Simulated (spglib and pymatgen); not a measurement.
This cell was written in a non-standard basis with a shifted origin.

```xyz
30
Lattice="-0.7238 -9.1641 7.6825 -7.8145 -1.8389 7.6825 0.0063 -7.3253 0.0000" Properties=species:S:1:pos:R:3 pbc="T T T"
Ca    -1.8972   -10.7582     7.0015
Ca    -7.8319   -10.7313    12.3731
Ca    -1.8760   -14.3813     7.0353
Ca    -7.4226   -14.4028    12.4530
Ca    -5.5640    -8.9138    10.1083
Ca    -5.5428   -12.5370    10.1421
O     -5.2131   -14.3923    11.6655
O     -1.8230   -16.2063     8.4289
O     -7.5245   -12.4687    13.9365
O     -5.6040   -10.7101     8.7224
O     -2.5273    -3.9268     2.9713
O     -1.5424    -8.8997     2.5756
O     -4.1831    -7.5758     6.4799
O     -1.9906    -5.2302     5.2768
O     -2.2269    -8.9029     5.4781
O     -2.5331    -6.5553     2.9813
O     -4.1889   -10.2043     6.4899
O     -5.6170    -7.0889     8.7147
O     -5.1738    -5.2314     6.8855
O     -1.8360   -12.5851     8.4212
O     -7.5122   -16.3255    13.9242
O     -7.7423    -8.8086    10.9019
O     -5.4557   -10.7397    11.8668
O     -7.7300   -12.6653    10.8896
Si    -5.5008    -3.6446     7.1513
Si    -5.4954    -6.8234     7.1528
Si    -3.8357    -8.8914     5.5219
Si    -1.2208    -7.3076     2.3083
Si    -1.2216    -3.1612     2.3098
Si    -2.8805    -5.2397     3.9393
```

Question: Determine the space group and list the independent atoms.

Answer: Triclinic, point group -1, Pearson symbol aP30; the primitive cell holds 30 atoms. Sites, in one of the equivalent choices of origin:

Space group P-1 (No. 2); a = 7.084 Å, b = 7.325 Å, c = 7.933 Å, α = 103.40°, β = 95.28°, γ = 90.05°

| atom | site | symmetry | x | y | z |
|---|---|---|---|---|---|
| Ca | 2i | 1 | 0.4708 | 0.2493 | 0.4948 |
| Ca | 2i | 1 | 0.2363 | 0.0701 | 0.7956 |
| Ca | 2i | 1 | 0.7607 | 0.4234 | 0.2000 |
| Si | 2i | 1 | 0.0570 | 0.7234 | 0.3970 |
| Si | 2i | 1 | 0.2695 | 0.9539 | 0.1849 |
| Si | 2i | 1 | 0.2691 | 0.3878 | 0.1847 |
| O | 2i | 1 | 0.0930 | 0.5125 | 0.2723 |
| O | 2i | 1 | 0.0940 | 0.8710 | 0.2710 |
| O | 2i | 1 | 0.2271 | 0.1792 | 0.2195 |
| O | 2i | 1 | 0.1695 | 0.2736 | 0.5973 |
| O | 2i | 1 | 0.7362 | 0.1329 | 0.0196 |
| O | 2i | 1 | 0.7347 | 0.6270 | 0.0186 |
| O | 2i | 1 | 0.4639 | 0.4637 | 0.3033 |
| O | 2i | 1 | 0.5350 | 0.0632 | 0.6983 |
| O | 2i | 1 | 0.7994 | 0.2316 | 0.4289 |

The structure is the DFT-relaxed one (GGA, GGA+U or r2SCAN) of Materials Project entry mp-4429. By spglib and pymatgen, symprec 0.01 Å.
